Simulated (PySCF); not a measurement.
Gas-phase reaction: 2 C₃H₃ (propargyl) + 3 C₃H₆ (propylene) ⇌ 3 C₅H₈ (cyclic)

Method: PySCF energies plus ideal-gas RRHO corrections (1 bar). 'Table' is the NASA 1993 thermochemical table (part measured, part estimated). † marks an energy on the PBE0/def2-TZVP geometry and frequencies; other levels use their own. CCSD(T) freezes the core. 6-31G* has spherical d functions here. Open shells (unrestricted): C₃H₃ (propargyl) (multiplicity 2); the rest are closed-shell singlets. B3LYP is the form with VWN-RPA correlation. CCSD(T) isn't extrapolated to the basis-set limit. The harmonic model lacks anharmonicity and excited electronic states, which grow with temperature; levels with a mode under 35 cm⁻¹ are left out. Internal rotation in C₃H₆ (propylene) is treated as a harmonic vibration of one conformer, which makes the entropy rough. The table's entry may be an old estimate for C₃H₃ (propargyl), C₅H₈ (cyclic) (not checked at source). Warning, large T1 diagnostic: C₃H₃ (propargyl) (CCSD(T)/def2-SVP†). Warning, spin contamination: C₃H₃ (propargyl) (CCSD(T)/def2-SVP†, HF/def2-TZVP†).

ΔH° and ΔS° at 298 K: table -649 kJ, -432 J/K; B3LYP/6-31G* -621 kJ, -433 J/K; B3LYP/def2-TZVP† -542 kJ, -432 J/K; CCSD(T)/def2-SVP† -681 kJ, -432 J/K; HF/def2-TZVP† -451 kJ, -432 J/K.

### Question
With the heat capacities included, give log10 K at 600, 800, 1400, 1800, 2500 K for each.

### Answer
```tsv
T (K)	table	B3LYP/6-31G*	B3LYP/def2-TZVP†	CCSD(T)/def2-SVP†	HF/def2-TZVP†
600	33.4	30.9	24.0	36.1	16.1
800	19.0	17.1	11.9	21.0	6.0
1400	0.7	-0.6	-3.5	1.7	-6.9
1800	-4.6	-5.7	-8.0	-4.0	-10.6
2500	-9.6	-10.7	-12.2	-9.3	-14.1
```
Ten kJ in ΔG° is worth 0.87 decades in K at 600 K and 0.21 at 2500 K. Holding ΔH° and ΔS° at their 298 K values would give -9.0 (table), -9.6 (B3LYP/6-31G*), -11.2 (B3LYP/def2-TZVP†) at 2500 K.
